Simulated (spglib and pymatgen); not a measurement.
Space group F-43m (No. 216); a = 7.082 Å, b = 7.082 Å, c = 7.082 Å, α = 90.00°, β = 90.00°, γ = 90.00°

```tsv
atom	site	symmetry	x	y	z
Tb	4a	-43m	0.0000	0.0000	0.0000
Cu	16e	.3m	0.3762	0.3762	0.3762
Ag	4d	-43m	0.7500	0.7500	0.7500
```

**Question.** What layers does a cut along (211) meet, and what is the surface unit cell?

**Answer.** Surface mesh 5.007 Å × 12.266 Å, angle 90.0°, area 61.42 Å². The stacking repeats (up to a lateral shift) every 1.446 Å. Layers (atoms within 0.1 Å grouped), per mesh:

```
layer  height (Å)      atoms  gap to next (Å)
-----  ----------  ---------  ---------------
1            0.00  Ag Cu2 Tb             0.71
2            0.72        Cu2             0.73
```

The structure is the DFT-relaxed one (GGA, GGA+U or r2SCAN) of Materials Project entry mp-1072264. By spglib and pymatgen, symprec 0.01 Å.
